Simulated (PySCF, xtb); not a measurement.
Ge(H)2(SeH)2 (GeH4Se2), SMILES [SeH][GeH2][SeH].

GFN2-xTB run with xtb at its own geometry gives an orbital gap of 3.73 eV and a dipole moment of 0.65 D.

Coordinates come from a PBE0-D3(BJ)/def2-SVP optimisation. The structure was generated by enumeration, and PubChem lists no compound with its InChIKey, so it may never have been made. The values are those of a single conformer.

Task: What does ωB97X/def2-TZVP (PySCF) give? (An estimate is asked for; the answer gives what the named calculation found.)

Result: gap 10.15 eV (levels -9.18 and 0.97 eV), dipole 0.34 D.
